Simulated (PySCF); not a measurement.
Gas-phase reaction: AlH + NH + 2 H2 → AlH3.NH3

Method: PySCF energies plus ideal-gas RRHO corrections (1 bar). † marks an energy on the PBE0/def2-TZVP geometry and frequencies; other levels use their own. CCSD(T) freezes the core. 6-31G* has spherical d functions here. Open shells (unrestricted): NH (multiplicity 3); the rest are closed-shell singlets. Adducts (AlH3.NH3) have no counterpoise correction, and HF, PBE, BLYP, B3LYP and PBE0 lack dispersion. AlH3.NH3: computed as isolated molecules; such fragments, hydroxides, amides, oligomers or adducts are transient or little studied in the gas. CCSD(T) isn't extrapolated to the basis-set limit.

```tsv
level	ΔH°(298 K), kJ
BLYP/def2-TZVP†	-588
CCSD(T)/def2-SVP†	-618
CCSD(T)/def2-TZVPP†	-620
HF/6-31G*	-458
HF/def2-TZVP†	(withheld)
PBE0/def2-TZVP	(withheld)
ωB97M-V/def2-TZVP†	(withheld)
```

Question: Some entries are withheld; supply them.

Answer: 
- HF/def2-TZVP†, ΔH°(298 K), kJ: -465
- PBE0/def2-TZVP, ΔH°(298 K), kJ: -643
- ωB97M-V/def2-TZVP†, ΔH°(298 K), kJ: -639
